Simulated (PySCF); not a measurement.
Gas-phase reaction: 3 SiBr4 + SiH4 → 4 SiHBr3

Computed with PySCF and rigid-rotor harmonic-oscillator thermochemistry at 1 bar. 'Table' is the NASA 1993 thermochemical table (part measured, part estimated). † marks an energy on the PBE0/def2-TZVP geometry and frequencies; other levels use their own. CCSD(T) freezes the core. 6-31G* has spherical d functions here. All species are closed-shell singlets. B3LYP is the form with VWN-RPA correlation. Br: all electrons, no relativistic terms. For this reaction the table lies outside the span of B3LYP, M06-2X, MP2, PBE0, r2SCAN, ωB97M-V, ωB97X-V in their largest bases here; which side is off was not settled. CCSD(T) isn't extrapolated to the basis-set limit. The harmonic model lacks anharmonicity and excited electronic states, which grow with temperature; levels with a mode under 35 cm⁻¹ are left out. Soft modes under 120 cm⁻¹ make the harmonic entropy rough for SiBr4, SiHBr3. The table's entry may be an old estimate for SiBr4, SiHBr3 (not checked at source).

ΔH° and ΔS° at 298 K: table 0 kJ, 49 J/K; B3LYP/6-31G* -30 kJ, 57 J/K; BLYP/def2-TZVP† -31 kJ, 57 J/K; CCSD(T)/def2-SVP† -14 kJ, 57 J/K; HF/6-31G* -51 kJ, 59 J/K; M06-2X/def2-TZVP† -28 kJ, 57 J/K.

**Question.** With the heat capacities included, give log10 K at 1000, 1400, 1600, 1800, 2500 K for each.

**Answer.** 
| T (K) | table | B3LYP/6-31G* | BLYP/def2-TZVP† | CCSD(T)/def2-SVP† | HF/6-31G* | M06-2X/def2-TZVP† |
|---|---|---|---|---|---|---|
| 1000 | 2.4 | 4.4 | 4.5 | 3.6 | 5.6 | 4.3 |
| 1400 | 2.4 | 3.9 | 4.0 | 3.3 | 4.8 | 3.8 |
| 1600 | 2.4 | 3.8 | 3.8 | 3.2 | 4.5 | 3.7 |
| 1800 | 2.3 | 3.6 | 3.7 | 3.2 | 4.3 | 3.6 |
| 2500 | 2.3 | 3.4 | 3.4 | 3.0 | 3.8 | 3.3 |
Ten kJ in ΔG° is worth 0.52 decades in K at 1000 K and 0.21 at 2500 K. Holding ΔH° and ΔS° at their 298 K values would give 2.6 (table), 3.6 (B3LYP/6-31G*), 3.6 (BLYP/def2-TZVP†) at 2500 K.
